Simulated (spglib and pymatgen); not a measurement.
# NdMgAg in P-62m

Space group P-62m (No. 189); a = b = 7.7992 Å, c = 4.2755 Å, α = β = 90.00°, γ = 120.00°

```
atom  site  symmetry       x       y       z
----  ----  --------  ------  ------  ------
Nd      3f       m2m  0.0000  0.5849  0.0000
Mg      3g       m2m  0.7610  0.7610  0.5000
Ag      2d      -6..  0.3333  0.6667  0.5000
Ag      1a      -62m  0.0000  0.0000  0.0000
```

Q: Do the factor-group analysis of the Γ-point phonons.

A: Point group -6m2, 9 atoms in the primitive cell, 27 modes. Γ = 2A1' + 2A2' + 7E' + A1'' + 4A2'' + 2E''. Acoustic: E' + A2''. IR active: 6E' + 3A2''. Raman active: 2A1' + 6E' + 2E''. Silent: 2A2' + A1''. (Labels as in phonopy's character tables, standard setting.)

Structure: Materials Project mp-1209825, relaxed with DFT. By spglib and pymatgen, symprec 0.01 Å.
